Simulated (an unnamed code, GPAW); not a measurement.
# Cutoff, mesh and smearing for 2H-WSe2 under Zr2CO2 MXene, AC

How do cutoff, mesh, smearing and the dipole layer change the work function of 2H-WSe2 under Zr2CO2 MXene, AC? Where a layer proves gapped, the work function hangs on where the smearing puts the Fermi level, and the band edges take its place.

Program: GPAW 26.7.0 and the unnamed code. Level of theory: unnamed-code plane waves; layer without images along its normal, relaxation of atoms and in-plane cell, with D3(BJ) dispersion; PAW set soft_1, in the first sound run; inputs show where later runs differ. Results are calculated unless marked as measured.

## Step 1: Set-up

The cell holds 8 atoms: 2 Se, 1 W, 2 O, 2 Zr and 1 C. Cell: a = 3.304 Å, b = 3.304 Å, c = 27.693 Å, α = 90.0°, β = 90.0°, γ = 120.0°. Regions: layer 1: 2H-WSe2, 3 atoms (2 Se and 1 W); layer 2: Zr2CO2 MXene, 5 atoms (2 O, 2 Zr and 1 C). Vacuum lies along c.

## Step 2: Relaxation

The atoms are relaxed first, since the surface dipole, and with it the work function, follows the positions of the outer layers.

File input.yaml:

```yaml
crystal:
  lattice:
    - [3.3045, 0.0, 0.0]
    - [-1.65225, 2.8617809468, 0.0]
    - [0.0, 0.0, 27.6932947311]
  atoms:
    - { symbol: Se, position: [0.3333333333, 0.6666666667, 0.2888785924] }
    - { symbol: W, position: [0.0, 0.0, 0.3564102452] }
    - { symbol: Se, position: [0.3333333333, 0.6666666667, 0.4239418981] }
    - { symbol: O, position: [0.0, 0.0, 0.5322713703] }
    - { symbol: Zr, position: [0.3333333333, 0.6666666667, 0.5748348007] }
    - { symbol: C, position: [0.6666666667, 0.3333333333, 0.6216963889] }
    - { symbol: Zr, position: [0.0, 0.0, 0.6685579771] }
    - { symbol: O, position: [0.3333333333, 0.6666666667, 0.7111214076] }
  periodic: [true, true, false]
kpoints:
  mp_grid: { grid: [12, 12, 1] }
hamiltonian:
  xc: pbe
  dispersion: d3bj
  pseudopotentials: { kind: paw, paw: { folder: soft_1 } }
scf:
  occupations: { method: fermi_dirac, width: 0.05 }
relax:
  f_tol: 0.01
  max_steps: 90
  cell: {}
```

On the command line:

```
$ dft run input.yaml --threads 4 --pin off --max-ram 8192MiB --backend cpu --events-out ev --progress --plain --runs-dir out
```

Numbers of over 12 decimals in the logs are rounded to 6 here.

Log:

```text
Warning: crystal.periodic: the lattice vector that does not repeat stood 0.000° off the slab's normal, 27.693 Å along it as the deck builds it. The run solves the slab on a vector along the normal, 47.187 Å long, with every atom where it was (on the deck's vector they left 16.00 Å outside them, and the widest stretch free of ions among them is 3.00 Å). A fractional position that the run reports is one of the run's ce [...]
crystal.periodic: the lattice vector that does not repeat stood 0.000° off the slab's normal, 27.693 Å along it as the deck builds it. The run solves the slab on a vector along the normal, 47.187 Å long, with every atom where it was (on the deck's vector they left 16.00 Å outside them, and the widest stretch free of ions among them is 3.00 Å). A fractional position that the run reports is one of the run's cell, which [...]
Engine: dft, x86_64-unknown-linux-gnu
Pseudopotentials: kind: paw
Pseudopotential: Se, paw, valence charge 16, recommended cutoff 420 eV (normal), soft_1/Se.paw
Pseudopotential: W, paw, valence charge 14, recommended cutoff 420 eV (normal), soft_1/W.paw
Pseudopotential: O, paw, valence charge 6, recommended cutoff 420 eV (normal), soft_1/O.paw
Pseudopotential: Zr, paw, valence charge 12, recommended cutoff 420 eV (normal), soft_1/Zr.paw
Pseudopotential: C, paw, valence charge 4, recommended cutoff 420 eV (normal), soft_1/C.paw
Functional definition: PBE
  parameter kappa = 0.804
  parameter beta = 0.066725
  exchange = pbe_x(kappa = kappa, mu = beta*pi^2/3)
  correlation = pbe_c(beta = beta)
Crystal: 8 atoms, lattice volume = 446.232 Å³
Basis set: ecut = 420 eV, 8869 PW (Γ), exchange–correlation on 48×48×640 points (8 copies of the dense FFT grid, shifted against one another)
Bands: 52, of which v1, the nominal top of the filled ones, is band 43 counted from 1 (42 counted from 0)
Symmetry: 6 space group operations
Space group: P3m1 (ITA 156), of the structure as read, at distance tolerance 7.6e-5 Å
k-points: 19 of 144 (time reversal used)
Non-local potential: Se, projectors of the file, l = 0: 2, l = 1: 2, l = 2: 3, l = 3: 1
Non-local potential: W, projectors of the file, l = 0: 3, l = 1: 2, l = 2: 2, l = 3: 1
Non-local potential: O, projectors of the file, l = 0: 2, l = 1: 2, l = 2: 1
Non-local potential: Zr, projectors of the file, l = 0: 3, l = 1: 2, l = 2: 2, l = 3: 1
Non-local potential: C, projectors of the file, l = 0: 2, l = 1: 2, l = 2: 1
PAW form: soft (Blöchl's): semilocal exchange-correlation on the pseudo side does not see the compensation charge
PAW one-centre angular grid: Se, 590 points (default); XC on 64 Gauss nodes
PAW one-centre angular grid: W, 590 points (default); XC on 64 Gauss nodes
PAW one-centre angular grid: O, 110 points (default); XC on 64 Gauss nodes
PAW one-centre angular grid: Zr, 590 points (default); XC on 64 Gauss nodes
PAW one-centre angular grid: C, 110 points (default); XC on 64 Gauss nodes
Initial density: superposition of atomic densities (neutral atoms: chi_scale 0, normalization atom)
Initial wavefunctions: pseudopotential atomic-orbital guess
Functional: x = pbe(κ = 0.804, μ = 0.219515), c = pbe(β = 0.066725)
SCF iter   1: F=—  HF=-31094.776064 eV  |F-HF|=—  |Δ(HF+E_count)|=         —  Δρ=7.08e-2  dr2=2.49e2  ethr=3.10e-3  ⟨swp⟩=10.2  Hψ=5438  notcnv=0  defer=17
preconditioner: auto → LDOS  [metal: Δε(μ)=0.078 eV  Ē_g=8.166 eV  σ=0.050 eV  W_gap=0.37  n_scr=30 (ndim 8)  ℏωp=10.8 eV  f_vac=0.680  D(μ)=3.90/eV (n_scr^D=18)  β→1.0]
SCF iter   2: F=—  HF=-31093.388571 eV  |F-HF|=—  |Δ(HF+E_count)|=    1.39e0  Δρ=9.42e-2  dr2=4.28e1  ethr=3.10e-3  ⟨swp⟩=5.7  Hψ=3180  notcnv=0  defer=35
SCF iter   3: F=—  HF=-31086.507378 eV  |F-HF|=—  |Δ(HF+E_count)|=    6.88e0  Δρ=1.11e-2  dr2=2.24e0  ethr=3.10e-3  ⟨swp⟩=5.9  Hψ=2634  notcnv=0  defer=29
SCF iter   4: F=—  HF=-31086.626014 eV  |F-HF|=—  |Δ(HF+E_count)|=   1.19e-1  Δρ=9.26e-3  dr2=2.18e0  ethr=2.61e-3  ⟨swp⟩=4.3  Hψ=1700  notcnv=0  defer=34
SCF iter   5: F=—  HF=-31086.409452 eV  |F-HF|=—  |Δ(HF+E_count)|=   2.17e-1  Δρ=4.96e-3  dr2=1.24e0  ethr=2.53e-3  ⟨swp⟩=4.1  Hψ=1656  notcnv=0  defer=40
SCF iter   6: F=—  HF=-31086.376344 eV  |F-HF|=—  |Δ(HF+E_count)|=   3.31e-2  Δρ=3.62e-3  dr2=6.84e-1  ethr=1.45e-3  ⟨swp⟩=3.8  Hψ=1411  notcnv=0  defer=46
SCF iter   7: F=—  HF=-31086.342148 eV  |F-HF|=—  |Δ(HF+E_count)|=   3.42e-2  Δρ=1.92e-3  dr2=4.35e-1  ethr=7.95e-4  ⟨swp⟩=3.3  Hψ=1348  notcnv=0  defer=48
SCF iter   8: F=—  HF=-31086.321999 eV  |F-HF|=—  |Δ(HF+E_count)|=   2.01e-2  Δρ=1.63e-3  dr2=1.60e-1  ethr=5.06e-4  ⟨swp⟩=2.1  Hψ=1050  notcnv=0  defer=49
SCF iter   9: F=—  HF=-31086.326422 eV  |F-HF|=—  |Δ(HF+E_count)|=   4.42e-3  Δρ=1.81e-3  dr2=5.21e-1  ethr=1.86e-4  ⟨swp⟩=3.2  Hψ=1516  notcnv=0  defer=48  recentre
SCF iter  10: F=—  HF=-31086.315489 eV  |F-HF|=—  |Δ(HF+E_count)|=   1.09e-2  Δρ=6.08e-4  dr2=4.70e-2  ethr=1.86e-4  ⟨swp⟩=2.3  Hψ=980  notcnv=0  defer=48
SCF iter  11: F=—  HF=-31086.314580 eV  |F-HF|=—  |Δ(HF+E_count)|=   9.09e-4  Δρ=3.37e-4  dr2=7.06e-3  ethr=5.46e-5  ⟨swp⟩=2.2  Hψ=1365  notcnv=0  defer=43
SCF iter  12: F=—  HF=-31086.314386 eV  |F-HF|=—  |Δ(HF+E_count)|=   1.93e-4  Δρ=1.57e-4  dr2=1.26e-3  ethr=8.21e-6  ⟨swp⟩=2.3  Hψ=1192  notcnv=0  defer=43
SCF iter  13: F=—  HF=-31086.314356 eV  |F-HF|=—  |Δ(HF+E_count)|=   3.03e-5  Δρ=9.50e-5  dr2=1.72e-3  ethr=1.46e-6  ⟨swp⟩=2.8  Hψ=1360  notcnv=0  defer=43
SCF iter  14: F=—  HF=-31086.314318 eV  |F-HF|=—  |Δ(HF+E_count)|=   3.78e-5  Δρ=1.35e-5  dr2=1.44e-6  ethr=1.46e-6  ⟨swp⟩=1.1  Hψ=959  notcnv=0  defer=43
SCF iter  15: F=—  HF=-31086.314246 eV  |F-HF|=—  |Δ(HF+E_count)|=   7.25e-5  Δρ=1.84e-5  dr2=2.61e-6  ethr=1.68e-9  ⟨swp⟩=4.3  Hψ=2455  notcnv=0  defer=43
SCF iter  16: F=—  HF=-31086.314251 eV  |F-HF|=—  |Δ(HF+E_count)|=   5.61e-6  Δρ=5.47e-5  dr2=2.82e-5  ethr=1.68e-9  ⟨swp⟩=4.0  Hψ=2508  notcnv=0  defer=43  recentre
SCF iter  17: F=-31086.314245 eV  HF=-31086.314245 eV  |F-HF|=4.57e-8  |Δ(HF+E_count)|=   5.90e-6  Δρ=2.31e-6  dr2=8.67e-8  ethr=1.16e-10  ⟨swp⟩=6.7  Hψ=6458  notcnv=0
SCF 1 converged in 17 iterations: F = -31086.314245 eV  dr2 = 8.67e-8
  greatest PAW one-centre occupation: 1.000 electrons in one spin orbital (limit 2), on the Se atom at site 2 (counted from 0), in its partial waves of l = 2
relax step   1: F+E_penalty+E_count = -31086.31424539 eV  Δ(F+E_penalty+E_count) = +0.000e0 eV  max|allowed force component| = 4.811e0 eV/Å  Δτ_max = 0.0000 Å  P = -12.238 N/m  Ω = 446.232 Å³  fix = [c, alpha, beta]  reactions: c -0.000 N/m  (17 SCF iters, dr2 threshold 1.00e-7 eV, accepted)
[...]
SCF 3 converged in 11 iterations: F = -31087.756595 eV  dr2 = 6.93e-8
relax step   3: F+E_penalty+E_count = -31087.75659479 eV  Δ(F+E_penalty+E_count) = -6.669e-2 eV  max|allowed force component| = 2.871e-1 eV/Å  Δτ_max = 0.1928 Å  P = -3.988 N/m  Ω = 451.726 Å³  energy of the carried Pulay correction = -1.450e-3 eV  fix = [c, alpha, beta]  reactions: c -0.000 N/m  (11 SCF iters, dr2 threshold 8.00e-7 eV, accepted)
[... from here on, the SCF cycles and remarks between the steps are left out ...]
relax step   4: F+E_penalty+E_count = -31087.83516998 eV  Δ(F+E_penalty+E_count) = -7.858e-2 eV  max|allowed force component| = 1.757e-1 eV/Å  Δτ_max = 0.1928 Å  P = -0.961 N/m  Ω = 443.031 Å³  energy of the carried Pulay correction = +8.535e-4 eV  fix = [c, alpha, beta]  reactions: c -0.000 N/m  (11 SCF iters, dr2 threshold 8.00e-7 eV, accepted)
relax step   5: F+E_penalty+E_count = -31087.83668814 eV  Δ(F+E_penalty+E_count) = -1.518e-3 eV  max|allowed force component| = 1.502e-1 eV/Å  Δτ_max = 0.1949 Å  P = +0.387 N/m  Ω = 442.281 Å³  energy of the carried Pulay correction = +1.054e-3 eV  fix = [c, alpha, beta]  reactions: c +0.000 N/m  (10 SCF iters, dr2 threshold 8.00e-7 eV, accepted)
relax step   6: F+E_penalty+E_count = -31087.84010787 eV  Δ(F+E_penalty+E_count) = -3.420e-3 eV  max|allowed force component| = 1.060e-1 eV/Å  Δτ_max = 0.0299 Å  P = +0.176 N/m  Ω = 442.743 Å³  energy of the carried Pulay correction = +9.306e-4 eV  fix = [c, alpha, beta]  reactions: c +0.000 N/m  (9 SCF iters, dr2 threshold 8.00e-7 eV, accepted)
relax step   7: F+E_penalty+E_count = -31087.84322453 eV  Δ(F+E_penalty+E_count) = -3.117e-3 eV  max|allowed force component| = 4.864e-2 eV/Å  Δτ_max = 0.0487 Å  P = -0.002 N/m  Ω = 442.730 Å³  energy of the carried Pulay correction = +9.339e-4 eV  fix = [c, alpha, beta]  reactions: c -0.000 N/m  (9 SCF iters, dr2 threshold 7.02e-7 eV, accepted)
relax step   8: F+E_penalty+E_count = -31087.84333477 eV  Δ(F+E_penalty+E_count) = -1.102e-4 eV  max|allowed force component| = 2.442e-2 eV/Å  Δτ_max = 0.0077 Å  P = -0.016 N/m  Ω = 442.762 Å³  energy of the carried Pulay correction = +9.253e-4 eV  fix = [c, alpha, beta]  reactions: c -0.000 N/m  (7 SCF iters, dr2 threshold 1.48e-7 eV, accepted)
relax step   9: F+E_penalty+E_count = -31087.84333308 eV  Δ(F+E_penalty+E_count) = +1.693e-6 eV  max|allowed force component| = 3.420e-2 eV/Å  Δτ_max = 0.0013 Å  P = -0.018 N/m  Ω = 442.732 Å³  energy of the carried Pulay correction = +9.333e-4 eV  fix = [c, alpha, beta]  (8 SCF iters, dr2 threshold 3.73e-8 eV, rejected (line search))
relax step  10: F+E_penalty+E_count = -31087.84335698 eV  Δ(F+E_penalty+E_count) = -2.221e-5 eV  max|allowed force component| = 8.568e-3 eV/Å  Δτ_max = 0.0006 Å  P = -0.008 N/m  Ω = 442.746 Å³  energy of the carried Pulay correction = +9.298e-4 eV  fix = [c, alpha, beta]  reactions: c -0.000 N/m  (12 SCF iters, accepted)
Initial wavefunctions: pseudopotential atomic-orbital guess (no wavefunctions were taken with the density)
iter 1 solved again at ethr=4.33e-8 eV; its pass at ethr=3.10e-3 eV (dr2=3.72e-5 eV) is discarded
SCF iter   1: F=—  HF=-31087.842570 eV  |F-HF|=—  |Δ(HF+E_count)|=         —  Δρ=1.69e-5  dr2=1.76e-7  ethr=4.33e-8  ⟨swp⟩=7.5  Hψ=10758  notcnv=0
preconditioner: auto → Resta (q_TF=auto, 2.076 Å⁻¹)  ε∞=2.6  [insulator: Δε(μ)=0.928 eV  Ē_g=9.038 eV  σ=0.050 eV  W_gap=1.00  n_scr=30 (ndim 8)  ℏωp=11.4 eV  f_vac=0.706  D(μ)=0.00/eV (n_scr^D=0)  ε∞_Penn≈2.6  vacuum switching on, ρ_ref=5.9e-3 e/Å³]
SCF iter   2: F=—  HF=-31087.842476 eV  |F-HF|=—  |Δ(HF+E_count)|=   9.39e-5  Δρ=8.26e-6  dr2=6.84e-8  ethr=2.05e-10  ⟨swp⟩=4.4  Hψ=2796  notcnv=0
SCF iter   3: F=—  HF=-31087.842476 eV  |F-HF|=—  |Δ(HF+E_count)|=   8.34e-8  Δρ=4.14e-6  dr2=2.76e-8  ethr=7.95e-11  ⟨swp⟩=2.9  Hψ=1634  notcnv=0
SCF iter   4: F=—  HF=-31087.842476 eV  |F-HF|=—  |Δ(HF+E_count)|=   1.49e-8  Δρ=6.37e-7  dr2=5.44e-9  ethr=3.21e-11  ⟨swp⟩=3.0  Hψ=1732  notcnv=0
SCF iter   5: F=—  HF=-31087.842476 eV  |F-HF|=—  |Δ(HF+E_count)|=  1.16e-10  Δρ=2.92e-7  dr2=7.55e-10  ethr=6.33e-12  ⟨swp⟩=2.9  Hψ=1592  notcnv=0
SCF iter   6: F=—  HF=-31087.842476 eV  |F-HF|=—  |Δ(HF+E_count)|=  2.04e-10  Δρ=1.44e-7  dr2=4.90e-11  ethr=1.00e-12  ⟨swp⟩=3.3  Hψ=1603  notcnv=0
SCF iter   7: F=-31087.842476 eV  HF=-31087.842476 eV  |F-HF|=2.95e-10  |Δ(HF+E_count)|=  3.78e-10  Δρ=6.01e-8  dr2=5.89e-12  ethr=1.00e-12  ⟨swp⟩=10.2  Hψ=6123  notcnv=0
SCF 11 converged in 7 iterations: F = -31087.842476 eV  dr2 = 5.89e-12
relax step  11: F+E_penalty+E_count = -31087.84247631 eV  Δ(F+E_penalty+E_count) = +8.807e-4 eV  max|allowed force component| = 8.676e-3 eV/Å  Δτ_max = 0.0000 Å  P = -0.027 N/m  Ω = 442.746 Å³  fix = [c, alpha, beta]  reactions: c -0.000 N/m  stress off target by 2.70e-2 N/m on what of the cell is left free  SCF on the basis re-selected at this cell (its energy is not comparable with the rows above)  (7 SCF iters)
basis re-selected at this cell: Δ(F+E_penalty+E_count) = +8.807e-4 eV, ΔP = -0.019 N/m vs the last step (what re-selecting the basis moved, of the pressure what is left beyond the Pulay correction that the steps carried, after the strain that the cell walked since its last selection, with what the two solves' SCF thresholds leave and, on support functions, any second-order correction that the steps lacked; it is no m [...]
SCF converged after 7 iterations
Free energy (F): -31087.842476 eV
Harris-Foulkes:  -31087.842476 eV  (|F-HF|=2.95e-10)
Internal energy: -31087.842470 eV  (E = F + TS)
E sigma→0 (E₀):  -31087.842473 eV
Entropy (-TS):   -0.000006 eV (-0.001 meV/atom)
Fermi energy:    -4.759227 eV
--- Per-component energies (eV) ---
  E_band       = -2542.587784
  E_kinetic    = 1702.281598
  E_local      = -544522.411316  (includes V_loc(G=0)·N_el)
  E_nonlocal   = -461.117614
  E_hartree    = 271290.503596
  E_xc         = -941.620725
  E_vxc        = -1023.812479  (∫ρ·V_xc dr)
  E_paw        = -19188.895590  (= ΣΔE_a)
  E_vpaw       = -818.535739  (= ΣTr[D̂ρ^β])
  E_aug_tail   = 0.000878  (compensation charges beyond the density's cutoff)
  E_ewald      = 261035.848330
  E_disp       = -2.431627  (pairwise vdW)
  E_smearing   = -0.000006  (= −TS)
  E_closure    = -0.000000  (closes the sum)
  Σ components = -31087.842476   (vs F -31087.842476, Δ=0.00e0)
--- Forces (eV/Å), atoms counted from 1 ---
  atom   1  Se    -0.00000000    -0.00000000    -0.00031509
  atom   2  W      0.00000000     0.00000000    -0.00040369
  atom   3  Se     0.00000000    -0.00000000    -0.00035088
  atom   4  O     -0.00000000     0.00000000     0.00411780
  atom   5  Zr     0.00000000     0.00000000    -0.00867603
  atom   6  C     -0.00000000     0.00000000     0.00825045
  atom   7  Zr    -0.00000000    -0.00000000    -0.00119122
  atom   8  O      0.00000000    -0.00000000    -0.00143096
  max |Σ_I F_I| component: 3.85e-7 eV/Å
--- 2D stress c σ (N/m, compression-positive) ---
       -0.027003       0.000000      -0.000000
       -0.000000      -0.027003      -0.000000
       -0.000000      -0.000000      -0.000000
  P = ½ c Tr σ = -0.0270 N/m
--- Relaxed structure (10 steps of the walk, 9 accepted, 1 SCFs on fresh bases) ---
  F+E_penalty+E_count = -31087.84247631 eV   max|allowed force component| = 8.676e-3 eV/Å   (the final SCF, on the basis selected at the relaxed cell)
  cell:  # Å, volume = 442.7457 Å³
    - [3.291566, 0.0, 0]
    - [-1.645783, 2.850580, 0]
    - [0, 0, 47.186589]
  atoms:
    - { symbol: Se, position: [0.333333, 0.666667, 0.181712] }
    - { symbol: W, position: [-1.1995919922555397e-18, -9.251858538004464e-18, 0.217360] }
    - { symbol: Se, position: [0.333333, 0.666667, 0.252880] }
    - { symbol: O, position: [-2.1292553646149327e-17, -9.25185853800444e-18, 0.311065] }
    - { symbol: Zr, position: [0.333333, 0.666667, 0.330404] }
    - { symbol: C, position: [0.666667, 0.333333, 0.359926] }
    - { symbol: Zr, position: [-2.465342540612265e-17, -9.251858538004436e-18, 0.389460] }
    - { symbol: O, position: [0.333333, 0.666667, 0.409047] }
```

Run time: 2.2 min. Hardware: 4 threads of Intel Xeon Platinum 8488C (Sapphire Rapids), shared host; peak memory 1.2 GiB.

Relaxation path:

| step | energy less that of the first step (eV) | largest force component (eV/Å) | volume (Å³) |
| --- | --- | --- | --- |
| 1 | 0.0000 | 4.8112 | 446.23 |
| 2 | -1.3757 | 1.5969 | 441.19 |
| 3 | -1.4423 | 0.2871 | 451.73 |
| 4 | -1.5209 | 0.1757 | 443.03 |
| 5 | -1.5224 | 0.1502 | 442.28 |
| 6 | -1.5259 | 0.1060 | 442.74 |
| 7 | -1.5290 | 0.0486 | 442.73 |
| 8 | -1.5291 | 0.0244 | 442.76 |
| 9 | -1.5291 | 0.0342 | 442.73 |
| 10 | -1.5291 | 0.0086 | 442.75 |
| 11* | -1.5282 | 0.0087 | 442.75 |

Relaxation steps marked * repeat the geometry before them on a plane-wave basis chosen anew for their cell, so energy and pressure can jump there. Relaxation step 9 was tried and not accepted.

Forces are held to the 6 operations that the run works with; a distortion that breaks them can't arise in this run.

| cell as run | before | after | change |
| --- | --- | --- | --- |
| a (Å) | 3.304 | 3.292 | -0.4 % |
| b (Å) | 3.304 | 3.292 | -0.4 % |

The atoms that moved most (Å, along periodic axes as changes of fractional coordinates times the final cell, across vacuum about the mean position):

| atom | dx | dy | dz | length |
| --- | --- | --- | --- | --- |
| Se1 | 0.000 | 0.000 | 0.574 | 0.574 |
| O8 | 0.000 | 0.000 | -0.392 | 0.392 |
| W2 | 0.000 | 0.000 | 0.386 | 0.386 |
| Zr5 | 0.000 | 0.000 | -0.328 | 0.328 |
| C6 | 0.000 | 0.000 | -0.233 | 0.233 |
| Se3 | 0.000 | 0.000 | 0.192 | 0.192 |
| Zr7 | 0.000 | 0.000 | -0.137 | 0.137 |
| O4 | 0.000 | 0.000 | -0.062 | 0.062 |

Numbers from this step:

```yaml
free_energy: -31087.8425 eV
gap_by_band_count: 0.9277 eV
symmetry_operations: 6
```

The relaxation lowered the energy of the cell by 1.53 eV.

(Part 1 of 3 ends here.)

[Logs are printed without paths, hosts, clocks, repeated set-up lines and the standing remarks that a program may print on its own settings, such as how far it seeks lower states.]

[Hosts, paths, dates, database ids (printed as entryN), source tags and the programs' standing remarks are cut or masked in the printed files.]
